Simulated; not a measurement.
**How many bands does the GW gap of SbAs (honeycomb monolayer) need?**

How do accuracy and time trade against each other in G0W0 on SbAs (honeycomb monolayer)?

Main program and level: unnamed code; G0W0 on PBE, plane waves, PAW; PAW set soft_1.

## Step 1: Starting point

The cell holds 2 atoms: 1 As and 1 Sb. Cell: a = 3.831 Å, b = 3.831 Å, c = 26.200 Å, α = 90.0°, β = 90.0°, γ = 120.0°. Vacuum lies along c.

The structure was relaxed with PBE-D3(BJ). The runs that relaxed it are not among those shown. Spin-orbit coupling is left out unless a step names it. The Coulomb interaction is cut off across the vacuum.

## Step 2: 198 empty bands, screening to 41 eV

G0W0 replaces the xc potential by the self-energy, built once from these orbitals. Only a window of levels is corrected, while the sums run over the empty bands that the input names. This step takes PAW set soft_1 files.

Contents of input.yaml:

```yaml
crystal:
  lattice:
    - [3.8313664449, 0.0, 0.0]
    - [-1.9156832225, 3.3180606725, 0.0]
    - [0.0, 0.0, 26.2]
  atoms:
    - { symbol: As, position: [0.3333333333, 0.6666666667, 0.5289092242] }
    - { symbol: Sb, position: [0.6666666667, 0.3333333333, 0.4710907758] }
  periodic: [true, true, false]
kpoints:
  mp_grid: { grid: [6, 6, 1] }
hamiltonian:
  xc: pbe
  pseudopotentials: { kind: paw, paw: { folder: soft_1 } }
scf:
  occupations: { method: fixed }
gw:
  n_empty_bands: 198
  ecut_chi: 41
  qp_bands: [v2, c2]
  qp_kpoints: band_edges
  screening: { model: contour_deformation }
```

Started as:

```sh
$ dft run input.yaml --threads 4 --pin off --max-ram 17510MiB --backend cpu --events-out ev --progress --plain --runs-dir out
```

Numbers of over 12 decimals in the logs are rounded to 6 here.

The log of the run:

```text
Engine: dft, aarch64-unknown-linux-gnu
Pseudopotentials: kind: paw
Pseudopotential: As, paw, valence charge 15, recommended cutoff 420 eV (normal), soft_1/As.paw
Pseudopotential: Sb, paw, valence charge 15, recommended cutoff 420 eV (normal), soft_1/Sb.paw
Functional definition: PBE
  parameter kappa = 0.804
  parameter beta = 0.066725
  exchange = pbe_x(kappa = kappa, mu = beta*pi^2/3)
  correlation = pbe_c(beta = beta)
Crystal: 2 atoms, lattice volume = 333.073 Å³
Basis set: ecut = 420 eV, 6519 PW (Γ)
Bands: 19, of which v1, the nominal top of the filled ones, is band 15 counted from 1 (14 counted from 0)
Symmetry: 6 space group operations
Space group: P3m1 (ITA 156), of the structure as read, at distance tolerance 6.9e-5 Å
k-points: 7 of 36 (time reversal used)
Non-local potential: As, projectors of the file, l = 0: 2, l = 1: 2, l = 2: 3, l = 3: 1
Non-local potential: Sb, projectors of the file, l = 0: 2, l = 1: 2, l = 2: 2, l = 3: 1
PAW form: soft (Blöchl's): semilocal exchange-correlation on the pseudo side does not see the compensation charge
PAW one-centre angular grid: As, 590 points (default); XC on 64 Gauss nodes
PAW one-centre angular grid: Sb, 590 points (default); XC on 64 Gauss nodes
Initial density: superposition of atomic densities (neutral atoms: chi_scale 0, normalization atom)
Initial wavefunctions: pseudopotential atomic-orbital guess
Functional: x = pbe(κ = 0.804, μ = 0.219515), c = pbe(β = 0.066725)
iter 1 solved again at ethr=2.58e-3 eV; its pass at ethr=3.10e-3 eV (dr2=7.74e-1 eV) is discarded
SCF iter   1: F=—  HF=-11340.718899 eV  |F-HF|=—  |Δ(HF+E_count)|=         —  Δρ=1.05e-2  dr2=7.76e-1  ethr=2.58e-3  ⟨swp⟩=1.6  Hψ=864  notcnv=0  defer=9
preconditioner: auto → none  [insulator: Δε(μ)=1.636 eV  Ē_g=8.840 eV  n_scr=14 (ndim 8)  ℏωp=6.4 eV  f_vac=0.772  ε∞_Penn≈1.5]
SCF iter   2: F=—  HF=-11341.150903 eV  |F-HF|=—  |Δ(HF+E_count)|=   4.32e-1  Δρ=1.17e-2  dr2=5.00e0  ethr=2.58e-3  ⟨swp⟩=4.7  Hψ=440  notcnv=0  defer=10  recentre
SCF iter   3: F=—  HF=-11340.648708 eV  |F-HF|=—  |Δ(HF+E_count)|=   5.02e-1  Δρ=7.25e-3  dr2=3.63e-1  ethr=2.58e-3  ⟨swp⟩=4.3  Hψ=288  notcnv=0  defer=12
SCF iter   4: F=—  HF=-11340.610725 eV  |F-HF|=—  |Δ(HF+E_count)|=   3.80e-2  Δρ=4.25e-3  dr2=5.10e-2  ethr=1.21e-3  ⟨swp⟩=2.4  Hψ=212  notcnv=0  defer=13
SCF iter   5: F=—  HF=-11340.607117 eV  |F-HF|=—  |Δ(HF+E_count)|=   3.61e-3  Δρ=7.11e-4  dr2=5.65e-3  ethr=1.70e-4  ⟨swp⟩=3.3  Hψ=209  notcnv=0  defer=13
SCF iter   6: F=—  HF=-11340.606506 eV  |F-HF|=—  |Δ(HF+E_count)|=   6.11e-4  Δρ=3.47e-4  dr2=1.50e-4  ethr=1.88e-5  ⟨swp⟩=3.3  Hψ=210  notcnv=0  defer=13
SCF iter   7: F=—  HF=-11340.606527 eV  |F-HF|=—  |Δ(HF+E_count)|=   2.10e-5  Δρ=1.28e-4  dr2=6.12e-5  ethr=4.99e-7  ⟨swp⟩=3.7  Hψ=287  notcnv=0  defer=13
SCF iter   8: F=—  HF=-11340.606527 eV  |F-HF|=—  |Δ(HF+E_count)|=   6.11e-7  Δρ=1.50e-5  dr2=1.97e-6  ethr=2.04e-7  ⟨swp⟩=2.6  Hψ=164  notcnv=0  defer=13
SCF iter   9: F=—  HF=-11340.606527 eV  |F-HF|=—  |Δ(HF+E_count)|=   2.42e-7  Δρ=5.83e-6  dr2=1.17e-7  ethr=6.56e-9  ⟨swp⟩=3.6  Hψ=231  notcnv=0  defer=13
SCF iter  10: F=-11340.606527 eV  HF=-11340.606527 eV  |F-HF|=5.77e-9  |Δ(HF+E_count)|=   1.33e-8  Δρ=8.51e-7  dr2=7.42e-9  ethr=3.33e-10  ⟨swp⟩=13.0  Hψ=803  notcnv=0
SCF 1 converged in 10 iterations: F = -11340.606527 eV  dr2 = 7.42e-9
  greatest PAW one-centre occupation: 0.999 electrons in one spin orbital (limit 2), on the As atom at site 0 (counted from 0), in its partial waves of l = 2
NSCF: frozen V_eff on 7 k-points
G₀W₀ screening: q 1/7
[... further progress lines ...]
SCF converged after 10 iterations
Free energy (F): -11340.606527 eV
Harris-Foulkes:  -11340.606527 eV  (|F-HF|=5.77e-9)
Internal energy: -11340.606527 eV  (E = F + TS)
E sigma→0 (E₀):  -11340.606527 eV
Fermi energy:    -5.057844 eV
--- Per-component energies (eV) ---
  E_band       = -835.023664
  E_kinetic    = 258.527169
  E_local      = -39003.326109  (includes V_loc(G=0)·N_el)
  E_nonlocal   = -3.345288
  E_hartree    = 19272.575359
  E_xc         = -168.159976
  E_vxc        = -162.889026  (∫ρ·V_xc dr)
  E_paw        = -6556.930333  (= ΣΔE_a)
  E_vpaw       = -469.144727  (= ΣTr[D̂ρ^β])
  E_aug_tail   = 0.000133  (compensation charges beyond the density's cutoff)
  E_ewald      = 14860.052518
  E_smearing   = -0.000000  (= −TS)
  E_closure    = 0.000000  (closes the sum)
  Σ components = -11340.606527   (vs F -11340.606527, Δ=0.00e0)
--- Band table (eV; the first three rows and the last of 7) ---
  k-point 0: bands = [... 11 lower, -11.8507, -5.7224, -5.0578, -5.0578, -3.2518, -1.7285, -1.7285, -0.6149]
  k-point 1: bands = [... 11 lower, -11.8320, -7.0312, -5.6435, -5.5938, -2.9604, -1.4015 (-1.4015°), -1.2285, -0.1784]
  k-point 2: bands = [... 11 lower, -12.3681, -8.4075, -6.4392, -5.8851, -3.6288, -1.5959, -0.9472, 0.6606]
  k-point 6: bands = [... 11 lower, -13.5408, -9.0105, -7.1590, -6.7951, -3.4075, -1.3628, -0.6556, 2.2658]
  ° read free of the cell's end (the report's vacuum.weakly_bound_levels)
--- G₀W₀: contour deformation, 6 samples at zero and on the imaginary axis and 2 off it, 36 q-points, 198 empty bands' worth ---
  eigenvalues of the whole cell's RPA ε∞ on this k-mesh (on a slab, of 1 + 4πα/V) = 1.1533, 4.1412, 4.1412; static W/v taken at q = 0 is 0.467398
  gw.qp_kpoints: band_edges: 6 of 7 stored k-points solved, in 1 pass; an edge of the gap read off the rows below is read off those points alone
    valence top: of the k-points left out ik 5 came nearest to being solved in a further pass, in band 15 (counted from 1, as in the quasiparticle table): it holds the edge there only if its correction is more favourable than any solved in that band by at least 1.203 eV; those differ by 0.281 eV
    conduction bottom: of the k-points left out ik 5 came nearest to being solved in a further pass, in band 16 (counted from 1, as in the quasiparticle table): it holds the edge there only if its correction is more favourable than any solved in that band by at least 0.783 eV; those differ by 0.250 eV
    ik  band        ε_KS         Σx   Σc(E_QP)       V_xc       Z   E_QP_lin       E_QP  E_QP is
     0    14     -5.0578   -15.6640     1.1030   -14.4369  0.7276    -5.1823    -5.1819  root
     0    15     -5.0578   -15.6640     1.1030   -14.4369  0.7276    -5.1823    -5.1819  root
     0    16     -3.2518    -9.1342    -3.1157   -12.9780  0.7445    -2.5032    -2.5237  root
     0    17     -1.7285    -9.2681    -3.5426   -13.5580  0.7028    -0.9552    -0.9811  root
     1    14     -5.6435   -15.4731     1.2805   -14.0145  0.7219    -5.8226    -5.8216  root
     1    15     -5.5938   -13.5110     1.4409   -11.6647  0.7117    -6.0058    -5.9992  root
     1    16     -2.9604    -8.6892    -3.0947   -12.4339  0.7321    -2.2929    -2.3104  root
     1    17     -1.4015    -8.0124    -3.3597   -12.0351  0.7210    -0.7234    -0.7385  root
     2    14     -6.4392   -15.4785     1.6240   -13.6115  0.7104    -6.6845    -6.6823  root
     2    15     -5.8851   -14.5362     1.4656   -12.7569  0.7085    -6.2028    -6.1988  root
     2    16     -3.6288    -7.9176    -2.8023   -11.2237  0.7377    -3.1163    -3.1251  root
     2    17     -1.5959    -7.0128    -3.5330   -11.0718  0.7126    -1.0593    -1.0700  root
     3    14     -6.7480   -15.5098     1.7658   -13.4807  0.7054    -7.0145    -7.0112  root
     3    15     -6.6038   -14.3191     1.7157   -12.2395  0.6940    -6.9753    -6.9676  root
     3    16     -3.3089    -8.2133    -3.0213   -11.7764  0.7328    -2.7561    -2.7671  root
     3    17     -2.2305    -7.0959    -3.1595   -10.7490  0.7243    -1.7263    -1.7369  root
     4    14     -7.0795   -14.9536     1.7207   -12.9502  0.6999    -7.3660    -7.3622  root
     4    15     -5.5704   -14.3099     1.4191   -12.5603  0.7128    -5.9051    -5.9010  root
     4    16     -2.6141    -8.1484    -3.0184   -11.7468  0.7260    -2.0202    -2.0340  root
     4    17     -1.8808    -8.3948    -3.4613   -12.5248  0.7101    -1.1913    -1.2121  root
     6    14     -7.1590   -15.0947     2.0863   -12.7071  0.6717    -7.4664    -7.4603  root
     6    15     -6.7951   -14.8755     1.8582   -12.6624  0.6933    -7.1552    -7.1499  root
     6    16     -3.4075    -7.3283    -2.9023   -10.7092  0.7314    -2.9206    -2.9288  root
     6    17     -1.3628    -7.3279    -3.6118   -11.5041  0.6916    -0.7936    -0.7984  root
```

The job ended after 57 s (4 threads of Arm Neoverse V1, shared host; peak memory 1.8 GiB; 3.6 min of CPU time).

This step gave:

```
bands summed                                 : 213
plane waves in the screening matrix          : 171
q-points in the mesh                         : 36
G0W0 gap on the mesh                         : 2.057 eV
k of the valence top                         : 0, 0, 0
k of the conduction bottom                   : 0, 0.3333, 0
starting gap on the mesh                     : 1.429 eV
Z at the valence top                         : 0.7276
Z at the conduction bottom                   : 0.7377
least direct G0W0 gap on the computed points : 2.658 eV
```

The gap on the mesh goes from 1.43 eV to 2.06 eV, a correction of +0.63 eV. Between the two edge states, bare exchange in place of the xc potential would open the gap by 4.53 eV, and correlation takes back 3.91 eV.

## Step 3: 491 empty bands, screening to 75 eV

Another rung: the empty bands reach about as high as the screening cutoff, so the two stay in balance.

Changes to input.yaml since step 2:

```diff
@@ -16,5 +16,6 @@
   occupations: { method: fixed }
+  convergence: { dr2_threshold: 1.0e-10 }
 gw:
-  n_empty_bands: 198
-  ecut_chi: 41
+  n_empty_bands: 491
+  ecut_chi: 75.0
   qp_bands: [v2, c2]
```

The log of the run:

```text
[...]
Crystal: 2 atoms, lattice volume = 333.073 Å³
Basis set: ecut = 420 eV, 6519 PW (Γ)
Bands: 19, of which v1, the nominal top of the filled ones, is band 15 counted from 1 (14 counted from 0)
[... 1 set-up line left out ...]
[...]
k-points: 7 of 36 (time reversal used)
[...]
SCF iter  12: F=-11340.606527 eV  HF=-11340.606527 eV  |F-HF|=2.18e-11  |Δ(HF+E_count)|=  1.53e-10  Δρ=5.10e-8  dr2=1.10e-11  ethr=1.00e-12  ⟨swp⟩=13.0  Hψ=844  notcnv=0
SCF 1 converged in 12 iterations: F = -11340.606527 eV  dr2 = 1.10e-11
[...]
NSCF: frozen V_eff on 7 k-points
G₀W₀ screening: q 1/7
[... further progress lines ...]
SCF converged after 12 iterations
Free energy (F): -11340.606527 eV
[...]
Internal energy: -11340.606527 eV  (E = F + TS)
E sigma→0 (E₀):  -11340.606527 eV
Fermi energy:    -5.057924 eV
[...]
--- Band table (eV; the first three rows and the last of 7) ---
  k-point 0: bands = [... 11 lower, -11.8507, -5.7224, -5.0579, -5.0579, -3.2519, -1.7286, -1.7286, -0.6150]
  k-point 1: bands = [... 11 lower, -11.8321, -7.0313, -5.6436, -5.5938, -2.9604, -1.4016 (-1.4015°), -1.2286, -0.1785]
  k-point 2: bands = [... 11 lower, -12.3682, -8.4076, -6.4393, -5.8852, -3.6289, -1.5960, -0.9473, 0.6606]
  k-point 6: bands = [... 11 lower, -13.5409, -9.0105, -7.1591, -6.7952, -3.4075, -1.3629, -0.6556, 2.2658]
  ° read free of the cell's end (the report's vacuum.weakly_bound_levels)
[...]
bands read: the sum over 506 bands ends inside a degenerate multiplet in 1 slot, whose members it reads at an even weight; the widest, k=0: bands 506 to 507 (counted from 1) at 1/2 each
[...]
0    14     -5.0579   -15.6640     0.7529   -14.4369  0.7238    -5.5393    -5.5320  root
     0    15     -5.0579   -15.6640     0.7529   -14.4369  0.7238    -5.5393    -5.5320  root
     0    16     -3.2519    -9.1342    -3.3513   -12.9780  0.7430    -2.7511    -2.7594  root
     0    17     -1.7286    -9.2681    -3.8071   -13.5580  0.7034    -1.2326    -1.2457  root
     1    14     -5.6436   -15.4731     0.9533   -14.0145  0.7188    -6.1580    -6.1488  root
     1    15     -5.5938   -13.5111     1.1976   -11.6647  0.7095    -6.2607    -6.2426  root
     1    16     -2.9604    -8.6892    -3.3189   -12.4339  0.7307    -2.5281    -2.5347  root
     1    17     -1.4016    -8.0124    -3.5915   -12.0351  0.7207    -0.9648    -0.9703  root
[...]
6    14     -7.1591   -15.0947     1.8473   -12.7071  0.6648    -7.7190    -7.6993  root
     6    15     -6.7952   -14.8755     1.5968   -12.6624  0.6933    -7.4325    -7.4115  root
     6    16     -3.4075    -7.3283    -3.0667   -10.7092  0.7306    -3.0900    -3.0933  root
     6    17     -1.3629    -7.3279    -3.8091   -11.5041  0.6941    -0.9931    -0.9958  root
```

Elapsed: 5.6 min, on 4 threads; peak memory 5 GiB.

Numbers from this step:

| Property | Result |
| --- | --- |
| bands summed | 506 |
| plane waves in the screening matrix | 499 |
| q-points in the mesh | 36 |
| G0W0 gap on the mesh | 2.223 eV |
| k of the valence top | 0, 0, 0 |
| k of the conduction bottom | 0, 0.3333, 0 |
| starting gap on the mesh | 1.429 eV |
| Z at the valence top | 0.7238 |
| Z at the conduction bottom | 0.7367 |
| least direct G0W0 gap on the computed points | 2.773 eV |

Against the run with 6×6×1 mesh, 198 empty bands, screening to 41 eV, PAW set soft_1 files, the gap moves by +0.17 eV.

## Step 4: Side by side

Times are wall times on 4 threads of Arm Neoverse V1, shared host, good to a factor of about two.

```csv
mesh,files,frequency,bands summed,cutoff (eV),start (eV),G0W0 (eV),time,host memory (GiB)
6×6×1,PAW set soft_1,contour deformation,213,41,1.429,2.057,57 s,1.8
6×6×1,PAW set soft_1,contour deformation,506,75,1.429,2.223,5.6 min,5.0
```

How the two edges are built up, in eV (the quasiparticle level is the starting level plus Σx plus Σc less Vxc):

```csv
run,edge,start,Σx,Σc,Vxc,Z,QP
213 bands,valence top,-5.06,-15.66,1.10,-14.44,0.73,-5.18
213 bands,conduction bottom,-3.63,-7.92,-2.80,-11.22,0.74,-3.13
506 bands,valence top,-5.06,-15.66,0.75,-14.44,0.72,-5.53
506 bands,conduction bottom,-3.63,-7.92,-2.99,-11.22,0.74,-3.31
```

## Step 5: Outcome

* 213 bands, 41 eV: 2.057 eV
* 506 bands, 75 eV: 2.223 eV
* estimated limit in bands and cutoff: 2.34 eV
* mesh and start: 6×6×1, PBE

What this shows: A line in one over the bands through the two rungs gives 2.34 eV, +0.12 eV from the top rung; with two points alone it is an unchecked estimate. The rungs stand 0.29 eV (213 bands) and 0.12 eV (506 bands) from it. From 213 to 506 bands the gap moves by +0.17 eV while the time grows 5.9-fold. Σc changes by −0.35 eV at the valence top and −0.18 eV at the conduction bottom, so both edges matter. The mesh in the plane is coarse for a sheet; gap and any exciton binding can still move on denser ones. The many-body steps are scalar-relativistic: spin-orbit coupling is not in them.

[Paths, hosts, dates, memory and timing lines, banners, echoed tables and standing remarks are left out of the program output.]

[Logs are printed without paths, hosts, clocks, repeated set-up lines and the standing remarks that a program may print on its own settings, such as how far it seeks lower states.]

[Runs of the session that timed out or met a known fault of the program may be left out.]

[Cells called generated may have been cut or substituted from an entry of the Crystallography Open Database or the Materials Project.]

[Hosts, paths, dates, database ids (printed as entryN), source tags and the programs' standing remarks are cut or masked in the printed files.]
